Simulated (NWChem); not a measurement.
```csv
,SMILES,formula,geometry optimised at
A,CS[Se]Cl,CH3ClSSe,PBE0/def2-SVP
B,C[O][Ga]([F])[F],CH3F2GaO,PBE0/def2-SVP
C,FB(F)OC,CH3BF2O,PBE0/def2-SVP
D,C[O][Al]([F])[F],CH3AlF2O,PBE0/def2-SVP
```

**Question.** Rank by lowest singlet excitation energy, lowest first, as NWChem gives it at CAM-B3LYP/def2-SVPD, TDA. Flexible species stand in one conformer each, which need not be the lowest.

**Answer.** A (3.05 eV), B (5.67 eV), D (6.49 eV), C (8.52 eV)
